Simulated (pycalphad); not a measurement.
Freezing of Fe-Ti alloys with rising Ti

All values are pycalphad results on the COST 507 light-alloy database (1999) (1 atm), not direct measurements. These are 1990s assessments: newer ones move some temperatures and phases. Phase fractions are per mole of atoms.

Scheil-Gulliver runs (no diffusion in the solid, steps of 4 K) beside full equilibrium.

| alloy | liquidus (°C) | Scheil, half solid (°C) | Scheil, 80 % solid (°C) | Scheil, invariant end (°C) | liquid left at that end | equilibrium solidus (°C) |
|---|---|---|---|---|---|---|
| Fe-17.51Ti (wt.%) | 1358 | at the invariant end | at the invariant end | 1291 | 0.64 | 1291 |
| Fe-55.79Ti (wt.%) | 1270 | 1121 | at the invariant end | 1076 | 0.45 | 1076 |
| Fe-76.76Ti (wt.%) | 1237 | 1130 | at the invariant end | 1076 | 0.31 | 1104 |
